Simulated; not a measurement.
Output of an unnamed-code run (abridged):

```
WARN basis.ecutwfc = 420 eV, the default
WARN dft: RAYON_NUM_THREADS=1 ignored (pool sized by the plan → 1); use --threads N
Pseudopotentials: kind: paw
Pseudopotential: Cr, paw, valence charge 14
Crystal: 1 atoms, lattice volume = 12.306 Å³
Basis set: ecut = 420 eV, 225 PW (Γ), exchange–correlation on 36×36×36 points (8 copies of the dense FFT grid, shifted against one another)
Bands: 13, of which v1, the nominal top of the filled ones, is band 7 counted from 1 (6 counted from 0)
Symmetry: 48 space group operations
Space group: Im-3m (ITA 229), of the structure as read, at distance tolerance 2.3e-5 Å
Magnetic group: BNS 229.140 (UNI 1642), of the structure as read, at distance tolerance 2.3e-5 Å
k-points: 145 of 4096
Initial density: superposition of atomic densities (chi_scale 0.1, normalization cell)
Starting moments: Σ|m| = 3 μB on 1 of 1 site
Initial wavefunctions: pseudopotential atomic-orbital guess
Eigensolver: davidson
Functional: x = pbe(κ = 0.804, μ = 0.2195149727645171), c = pbe(β = 0.06672455060314922)
SCF iter   1: F=—  HF=-3380.891906 eV  |F-HF|=—  |Δ(HF+E_count)|=         —  Δρ=3.38e-1 (↑3.38e-1 ↓1.46e-1)  dr2=5.75e0  dr2_m=6.08e0  M=0.139 μB ∫|m|=0.142 μB  β_m=0.30  ethr=3.10e-3  ⟨swp⟩=4.0  Hψ=17598  notcnv=0
Mixer restart at iter 1: flushing history
all-band conjugate gradients solve this SCF's bands
preconditioner: auto → none
SCF iter   2: F=—  HF=-3378.218599 eV  |F-HF|=—  |Δ(HF+E_count)|=    2.67e0  Δρ=1.74e-1 (↑1.74e-1 ↓1.47e-1)  dr2=2.62e-1  dr2_m=2.86e0  M=0.164 μB ∫|m|=0.164 μB  β_m=0.44  ethr=3.10e-3  ⟨swp⟩=2.0  Hψ=9539  notcnv=0  defer=323
SCF iter   3: F=—  HF=-3377.808106 eV  |F-HF|=—  |Δ(HF+E_count)|=   4.10e-1  Δρ=8.08e-2 (↑8.08e-2 ↓5.43e-2)  dr2=1.23e-1  dr2_m=5.01e-1  M=0.074 μB ∫|m|=0.074 μB  β_m=0.52  ethr=1.87e-3  ⟨swp⟩=2.0  Hψ=6113  notcnv=0  defer=293
SCF iter   4: F=—  HF=-3377.708895 eV  |F-HF|=—  |Δ(HF+E_count)|=   9.92e-2  Δρ=3.88e-3 (↑2.92e-3 ↓3.88e-3)  dr2=3.15e-3  dr2_m=5.53e-4  M=0.009 μB ∫|m|=0.011 μB  β_m=0.76  ethr=8.75e-4  ⟨swp⟩=2.3  Hψ=5668  notcnv=0  defer=290
SCF iter   5: F=—  HF=-3377.709246 eV  |F-HF|=—  |Δ(HF+E_count)|=   3.51e-4  Δρ=1.05e-3 (↑6.11e-4 ↓1.05e-3)  dr2=2.46e-5  dr2_m=7.14e-5  M=0.001 μB ∫|m|=0.003 μB  β_m=0.81  ethr=2.25e-5  ⟨swp⟩=1.6  Hψ=4997  notcnv=0  defer=278
SCF iter   6: F=—  HF=-3377.709233 eV  |F-HF|=—  |Δ(HF+E_count)|=   1.36e-5  Δρ=1.62e-4 (↑1.32e-4 ↓1.62e-4)  dr2=2.57e-7  dr2_m=2.38e-6  M=0.000 μB ∫|m|=0.001 μB  β_m=0.91  ethr=1.76e-7  ⟨swp⟩=2.1  Hψ=5752  notcnv=0  defer=278
SCF iter   7: F=—  HF=-3377.709237 eV  |F-HF|=—  |Δ(HF+E_count)|=   3.99e-6  Δρ=3.17e-5 (↑1.17e-5 ↓3.17e-5)  dr2=4.73e-8  dr2_m=4.89e-8  M=-0.000 μB ∫|m|=0.000 μB  β_m=0.94  ethr=1.84e-9  ⟨swp⟩=2.0  Hψ=5890  notcnv=0  defer=278
SCF iter   8: F=—  HF=-3377.709237 eV  |F-HF|=—  |Δ(HF+E_count)|=   1.04e-8  Δρ=1.70e-6 (↑1.70e-6 ↓1.35e-6)  dr2=5.76e-10  dr2_m=8.22e-11  M=0.000 μB ∫|m|=0.000 μB  β_m=0.97  ethr=3.38e-10  ⟨swp⟩=2.7  Hψ=5782  notcnv=0  defer=278
SCF iter   9: F=-3377.709237 eV  HF=-3377.709237 eV  |F-HF|=4.09e-12  |Δ(HF+E_count)|=  6.64e-11  Δρ=2.18e-7 (↑2.18e-7 ↓9.13e-8)  dr2=6.51e-12  dr2_m=1.26e-12  M=0.000 μB ∫|m|=0.000 μB  ethr=4.12e-12  ⟨swp⟩=4.2  Hψ=14231  notcnv=0
SCF 1 converged in 9 iterations: F = -3377.709237 eV  dr2 = 6.51e-12
WARN: the starting moments were not kept: the SCF closed with an absolute magnetisation of 1.1e-6 μB, where they sum to 3 μB in size (1 site) …
SCF converged after 9 iterations
Magnetization: 0.0000 μB (7.0000 up, 7.0000 down)
Absolute magnetization: 0.0000 μB (∫|ρ↑−ρ↓|, with the PAW one-centre terms)
Spin contamination: 0.0000 ħ² per cell (⟨S²⟩ above its minimum at these occupations)
Per-site moments (μB) at R_I (Å): [(6.323134117463153e-7, 1.0391265614928722)]
Free energy (F): -3377.709237 eV
Harris-Foulkes:  -3377.709237 eV  (|F-HF|=4.09e-12)
Internal energy: -3377.696075 eV  (E = F + TS)
E sigma→0 (E₀):  -3377.702656 eV
Entropy (-TS):   -0.013161 eV (-13.161 meV/atom)
Fermi energy:    18.030464 eV
--- Per-component energies (eV) ---
  E_band       = -163.119494
  E_kinetic    = 341.623388
  E_local      = -1229.381681  (includes V_loc(G=0)·N_el)
  E_nonlocal   = 77.917958
  E_hartree    = 531.563891
  E_xc         = -139.631785
  E_vxc        = -178.109919  (∫ρ·V_xc dr)
  E_paw        = -1194.262939  (= ΣΔE_a)
  E_vpaw       = -238.297469  (= ΣTr[D̂ρ^β])
  E_aug_tail   = 0.000328  (compensation charges beyond the density's cutoff)
  E_ewald      = -1765.525236
  E_smearing   = -0.013161  (= −TS)
  E_closure    = 0.000000  (closes the sum)
  Σ components = -3377.709237   (vs F -3377.709237, Δ=0.00e0)
--- Forces (eV/Å), atoms counted from 1 ---
  atom   1  Cr     0.00000000    -0.00000000     0.00000000
  max |Σ_I F_I| component: 7.40e-32 eV/Å
--- Stress (GPa, compression-positive) ---
      -14.249847      -0.000000       0.000000
        0.000000     -14.249847      -0.000000
        0.000000       0.000000     -14.249847
  P = ⅓ Tr σ = -14.2498 GPa (-142.498 kbar)
  The stress holds the Pulay correction. Without it, at fixed plane waves, as pw.x and ABINIT print it: P = -14.3277 GPa
--- Band table (eV; the first three rows and the last of 290) ---
  k-point 0 ↑: bands = ["-53.8247", "-24.7009", "-24.7009", "-24.7009", "10.3863", "17.2184", "17.2184", "17.2184", "19.1238", "19.1238", "39.8343", "39.8343", "39.8343"]
  k-point 1 ↑: bands = ["-53.8186", "-24.7307", "-24.7103", "-24.7011", "10.5485", "17.1578", "17.2085", "17.3257", "19.0567", "19.1283", "39.3509", "39.7594", "39.9151"]
  k-point 2 ↑: bands = ["-53.8013", "-24.8149", "-24.7367", "-24.7015", "11.0194", "16.9886", "17.1577", "17.6385", "18.9097", "19.1438", "38.0645", "39.3845", "40.1306"]
  k-point 144 ↓: bands = ["-53.5496", "-25.2238", "-25.2238", "-25.2238", "14.0979", "14.0979", "20.3078", "20.3078", "20.3078", "28.0664", "28.0664", "28.0664", "34.4274"]
```

The structure:

```xyz
1
Lattice="-1.4544 1.4544 1.4544 1.4544 -1.4544 1.4544 1.4544 1.4544 -1.4544" Properties=species:S:1:pos:R:3 pbc="T T T"
Cr     0.0000     0.0000     0.0000
```
Moments meant for the start (each program seeds them in its own way; μB, in the order of the atoms Cr): 3.0.

Problem. Write an input that gives this output.

Solution. Other spellings and defaults could give the same log, and not every line can be read from it. The input that was run (DFT, PBE, plane waves, default PAW files):

Input for the unnamed code:
```yaml
# Cr
crystal:
  lattice:
    - [-1.454400, 1.454400, 1.454400]
    - [1.454400, -1.454400, 1.454400]
    - [1.454400, 1.454400, -1.454400]
  atoms:
    - { symbol: Cr, position_ang: [0.000000, 0.000000, 0.000000], spin: 3.0 }
kpoints:
  mp_grid: { grid: [16, 16, 16] }
hamiltonian:
  xc: pbe
  pseudopotentials: { kind: paw }
magnetization:
  spin_polarized: true
scf:
  occupations: { method: gaussian, width: 0.2 eV }
output:
  forces: true
  eigenvalues: true
  stress: true
```

The starting cell was generated: these elements placed on a structure prototype, without a prior relaxation; it need not be a known phase or ordering of this composition. Its lattice was rescaled by a random factor within 2.5 % of one. The starting moments vanished: the run ended non-magnetic, which need not be the lowest state. The program warned that a starting moment was not kept. With a pressure of about -14 GPa the cell is away from its equilibrium volume at this level. The unnamed code's pressure includes its estimate of the finite-basis (Pulay) stress.

The unnamed code is a quantum-chemistry and plane-wave program.
